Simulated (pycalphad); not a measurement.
All values are pycalphad results on the COST 507 light-alloy database (1999) (1 atm), not direct measurements. No gas phase is included, though pure Al would boil below 2950 K. The data set is of 1999 and partly superseded. Amounts are mole fractions of atoms. Kinetics are ignored, which matters at the lower temperatures.

Task: Give the equilibrium state of Al-90.4Ta (at.%) at 1050 K.

Result: bcc, fraction 0.679, with 98.5 Ta at.%; SIGMA, fraction 0.321, with 73.3 Ta at.%.

Task: Give the equilibrium state of Al-90.4Ta (at.%) at 2950 K.

Result: bcc, fraction 0.513, with 97.7 Ta at.%; liquid, fraction 0.487, with 82.7 Ta at.%.

Database names, with the compositions (at.%) that they take in these runs: SIGMA: Ta 72 Al 27.
